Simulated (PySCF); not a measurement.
C₃H₁₂BN, charge -1, doublet, at the geometry of the source list (a state made from the parent by changing its charge; the spin is typed, not shown lowest); PySCF with M062X/6-31G.

Input for PySCF:
```python
from pyscf import gto, scf, dft

mol = gto.M(
    atom='''
B     0.73750000    1.03520000    0.98470000
H     1.90450000    0.92400000    0.77220000
H     0.32390000    2.11630000    0.70250000
H     0.44290000    0.70950000    2.09220000
C     0.28370000    0.31700000   -1.41040000
N    -0.02000000   -0.02810000   -0.02680000
C    -1.46080000    0.04080000    0.18640000
C     0.44840000   -1.38070000    0.25100000
H    -0.19710000   -0.37960000   -2.10670000
H     1.36090000    0.29130000   -1.56150000
H    -0.06310000    1.32760000   -1.61550000
H    -1.68590000   -0.21350000    1.22000000
H    -1.99290000   -0.64740000   -0.48030000
H    -1.80510000    1.05680000    0.00480000
H    -0.04610000   -2.11190000   -0.39860000
H     1.52390000   -1.43000000    0.09490000
H     0.24530000   -1.62730000    1.29110000
''',
    basis='6-31g',
    charge=-1,
    spin=1,
    verbose=4,
)

mf = dft.UKS(mol)
mf.xc = 'm062x'
mf.diis = False
mf.max_cycle = 100
mf.kernel()
```

Task: What does PySCF print? Leave out banner, timings and long lists.

Result: 
```
PySCF version 2.14.0

[INPUT] verbose = 4
[INPUT] num. atoms = 17
[INPUT] num. electrons = 43
[INPUT] charge = -1
[INPUT] spin (= nelec alpha-beta = 2S) = 1
[INPUT] symmetry False subgroup None
[INPUT] Mole.unit = angstrom
[INPUT] Symbol           X                Y                Z      unit          X                Y                Z       unit  Magmom
[...]
nuclear repulsion = 203.414053024147
number of shells = 49
number of NR pGTOs = 158
number of NR cGTOs = 69
basis = 6-31g
ecp = {}

******** <class 'pyscf.dft.uks.UKS'> ********
method = UKS
initial guess = minao
damping factor = 0
level_shift factor = 0
DIIS disabled
SCF conv_tol = 1e-09
SCF conv_tol_grad = None
SCF max_cycles = 100
direct_scf = True
direct_scf_tol = 1e-13
number electrons alpha = 22  beta = 21
XC library pyscf.dft.libxc version 7.1.2
    S. Lehtola, C. Steigemann, M. J. T. Oliveira, and M. A. L. Marques,  SoftwareX 7, 1–5 (2018)
XC functionals = m062x
    Y. Zhao and D. G. Truhlar,  Theor. Chem. Acc. 120, 215 (2008)
    Y. Zhao and D. G. Truhlar,  Theor. Chem. Acc. 120, 215 (2008)
radial grids:
    Treutler-Ahlrichs [JCP 102, 346 (1995); DOI:10.1063/1.469408] (M4) radial grids

becke partition: Becke, JCP 88, 2547 (1988); DOI:10.1063/1.454033
pruning grids: <function nwchem_prune>
grids dens level: 3
symmetrized grids: False
atomic radii adjust function: <function treutler_atomic_radii_adjust>
small_rho_cutoff = 0
Set gradient conv threshold to 3.16228e-05
tot grids = 188000
init E= -201.559879184574

cycle= 1 E= -200.769083153796  delta_E= 0.791  |g|= 0.293  |ddm|= 5.49
cycle= 2 E= -200.809509721155  delta_E= -0.0404  |g|= 0.21  |ddm|= 2.87
cycle= 3 E= -200.82149117147  delta_E= -0.012  |g|= 0.17  |ddm|= 0.691
cycle= 4 E= -200.827200941881  delta_E= -0.00571  |g|= 0.149  |ddm|= 0.923
cycle= 5 E= -200.828754466313  delta_E= -0.00155  |g|= 0.146  |ddm|= 0.344
cycle= 6 E= -200.827688874566  delta_E= 0.00107  |g|= 0.161  |ddm|= 0.362
cycle= 7 E= -200.824604046908  delta_E= 0.00308  |g|= 0.183  |ddm|= 0.353
cycle= 8 E= -200.818697384233  delta_E= 0.00591  |g|= 0.221  |ddm|= 0.441
cycle= 9 E= -200.810311442174  delta_E= 0.00839  |g|= 0.259  |ddm|= 0.607
cycle= 10 E= -200.796179545615  delta_E= 0.0141  |g|= 0.323  |ddm|= 0.811
cycle= 11 E= -200.777583792884  delta_E= 0.0186  |g|= 0.377  |ddm|= 0.996
cycle= 12 E= -200.745251742754  delta_E= 0.0323  |g|= 0.478  |ddm|= 1.36
cycle= 13 E= -200.704746856856  delta_E= 0.0405  |g|= 0.552  |ddm|= 1.57
cycle= 14 E= -200.628781825847  delta_E= 0.076  |g|= 0.716  |ddm|= 2.25
cycle= 15 E= -200.538265666064  delta_E= 0.0905  |g|= 0.81  |ddm|= 2.51
cycle= 16 E= -200.342215467042  delta_E= 0.196  |g|= 1.09  |ddm|= 4.07
cycle= 17 E= -200.108717351927  delta_E= 0.233  |g|= 1.22  |ddm|=  4.4
cycle= 18 E= -199.454086343522  delta_E= 0.655  |g|= 1.77  |ddm|= 7.81
cycle= 19 E= -198.322003881213  delta_E= 1.13  |g|= 2.06  |ddm|= 9.78
cycle= 20 E= -195.750092953248  delta_E= 2.57  |g|= 3.08  |ddm|= 10.1

cycle= 21 E= -187.663131366423  delta_E= 8.09  |g|= 3.51  |ddm|= 32.9
cycle= 22 E= -177.218850852788  delta_E= 10.4  |g|= 4.93  |ddm|= 32.7
cycle= 23 E= -162.86123137471  delta_E= 14.4  |g|= 4.09  |ddm|= 49.8

cycle= 24 E= -150.726619936713  delta_E= 12.1  |g|= 5.37  |ddm|= 52.1
cycle= 25 E= -132.789460113659  delta_E= 17.9  |g|= 4.47  |ddm|= 50.2
cycle= 26 E= -150.791919877017  delta_E=  -18  |g|= 4.87  |ddm|= 48.1
cycle= 27 E= -135.733336264651  delta_E= 15.1  |g|= 4.54  |ddm|= 35.5

cycle= 28 E= -150.07184187598  delta_E= -14.3  |g|= 4.78  |ddm|= 35.8

cycle= 29 E= -135.110518530098  delta_E=   15  |g|=  4.7  |ddm|= 34.6

cycle= 30 E= -150.042651285549  delta_E= -14.9  |g|= 4.77  |ddm|= 34.7

cycle= 31 E= -135.084875190437  delta_E=   15  |g|= 4.72  |ddm|= 34.6

cycle= 32 E= -150.040644275948  delta_E=  -15  |g|= 4.77  |ddm|= 34.6

cycle= 33 E= -135.083302443359  delta_E=   15  |g|= 4.72  |ddm|= 34.6

cycle= 34 E= -150.040326845589  delta_E=  -15  |g|= 4.77  |ddm|= 34.6

[...]

cycle= 47 E= -135.083141978319  delta_E=   15  |g|= 4.72  |ddm|= 34.6

cycle= 48 E= -150.040293500993  delta_E=  -15  |g|= 4.77  |ddm|= 34.6

cycle= 49 E= -135.083141978314  delta_E=   15  |g|= 4.72  |ddm|= 34.6

cycle= 50 E= -150.040293500993  delta_E=  -15  |g|= 4.77  |ddm|= 34.6

cycle= 51 E= -135.083141978314  delta_E=   15  |g|= 4.72  |ddm|= 34.6

cycle= 52 E= -150.04029350099  delta_E=  -15  |g|= 4.77  |ddm|= 34.6

cycle= 53 E= -135.083141978313  delta_E=   15  |g|= 4.72  |ddm|= 34.6

cycle= 54 E= -150.040293500992  delta_E=  -15  |g|= 4.77  |ddm|= 34.6

cycle= 55 E= -135.083141978312  delta_E=   15  |g|= 4.72  |ddm|= 34.6

cycle= 56 E= -150.040293500991  delta_E=  -15  |g|= 4.77  |ddm|= 34.6

cycle= 57 E= -135.083141978314  delta_E=   15  |g|= 4.72  |ddm|= 34.6

cycle= 58 E= -150.040293500993  delta_E=  -15  |g|= 4.77  |ddm|= 34.6

cycle= 59 E= -135.083141978314  delta_E=   15  |g|= 4.72  |ddm|= 34.6

cycle= 60 E= -150.040293500991  delta_E=  -15  |g|= 4.77  |ddm|= 34.6

cycle= 61 E= -135.083141978312  delta_E=   15  |g|= 4.72  |ddm|= 34.6

cycle= 62 E= -150.040293500991  delta_E=  -15  |g|= 4.77  |ddm|= 34.6

cycle= 63 E= -135.083141978314  delta_E=   15  |g|= 4.72  |ddm|= 34.6

cycle= 64 E= -150.040293500991  delta_E=  -15  |g|= 4.77  |ddm|= 34.6

cycle= 65 E= -135.083141978315  delta_E=   15  |g|= 4.72  |ddm|= 34.6

cycle= 66 E= -150.040293500991  delta_E=  -15  |g|= 4.77  |ddm|= 34.6

cycle= 67 E= -135.083141978312  delta_E=   15  |g|= 4.72  |ddm|= 34.6

cycle= 68 E= -150.04029350099  delta_E=  -15  |g|= 4.77  |ddm|= 34.6

cycle= 69 E= -135.083141978313  delta_E=   15  |g|= 4.72  |ddm|= 34.6

cycle= 70 E= -150.040293500992  delta_E=  -15  |g|= 4.77  |ddm|= 34.6

cycle= 71 E= -135.083141978314  delta_E=   15  |g|= 4.72  |ddm|= 34.6

cycle= 72 E= -150.040293500994  delta_E=  -15  |g|= 4.77  |ddm|= 34.6

cycle= 73 E= -135.083141978313  delta_E=   15  |g|= 4.72  |ddm|= 34.6

cycle= 74 E= -150.040293500993  delta_E=  -15  |g|= 4.77  |ddm|= 34.6

cycle= 75 E= -135.083141978315  delta_E=   15  |g|= 4.72  |ddm|= 34.6

cycle= 76 E= -150.04029350099  delta_E=  -15  |g|= 4.77  |ddm|= 34.6

cycle= 77 E= -135.08314197831  delta_E=   15  |g|= 4.72  |ddm|= 34.6

cycle= 78 E= -150.040293500993  delta_E=  -15  |g|= 4.77  |ddm|= 34.6

cycle= 79 E= -135.083141978314  delta_E=   15  |g|= 4.72  |ddm|= 34.6

cycle= 80 E= -150.040293500991  delta_E=  -15  |g|= 4.77  |ddm|= 34.6

cycle= 81 E= -135.083141978312  delta_E=   15  |g|= 4.72  |ddm|= 34.6

cycle= 82 E= -150.040293500994  delta_E=  -15  |g|= 4.77  |ddm|= 34.6

cycle= 83 E= -135.083141978314  delta_E=   15  |g|= 4.72  |ddm|= 34.6

cycle= 84 E= -150.040293500993  delta_E=  -15  |g|= 4.77  |ddm|= 34.6

cycle= 85 E= -135.083141978312  delta_E=   15  |g|= 4.72  |ddm|= 34.6

cycle= 86 E= -150.040293500991  delta_E=  -15  |g|= 4.77  |ddm|= 34.6

cycle= 87 E= -135.083141978314  delta_E=   15  |g|= 4.72  |ddm|= 34.6

cycle= 88 E= -150.040293500992  delta_E=  -15  |g|= 4.77  |ddm|= 34.6

cycle= 89 E= -135.083141978312  delta_E=   15  |g|= 4.72  |ddm|= 34.6

cycle= 90 E= -150.040293500989  delta_E=  -15  |g|= 4.77  |ddm|= 34.6

cycle= 91 E= -135.083141978314  delta_E=   15  |g|= 4.72  |ddm|= 34.6

cycle= 92 E= -150.040293500992  delta_E=  -15  |g|= 4.77  |ddm|= 34.6

cycle= 93 E= -135.083141978313  delta_E=   15  |g|= 4.72  |ddm|= 34.6

cycle= 94 E= -150.040293500991  delta_E=  -15  |g|= 4.77  |ddm|= 34.6

cycle= 95 E= -135.08314197831  delta_E=   15  |g|= 4.72  |ddm|= 34.6

cycle= 96 E= -150.040293500995  delta_E=  -15  |g|= 4.77  |ddm|= 34.6

cycle= 97 E= -135.083141978314  delta_E=   15  |g|= 4.72  |ddm|= 34.6

cycle= 98 E= -150.040293500993  delta_E=  -15  |g|= 4.77  |ddm|= 34.6

cycle= 99 E= -135.083141978312  delta_E=   15  |g|= 4.72  |ddm|= 34.6

cycle= 100 E= -150.040293500992  delta_E=  -15  |g|= 4.77  |ddm|= 34.6
SCF not converged.
SCF energy = -150.040293500992 after 100 cycles  <S^2> = 0.75045769  2S+1 = 2.0004576
```

The run did not converge; its last values are not results.
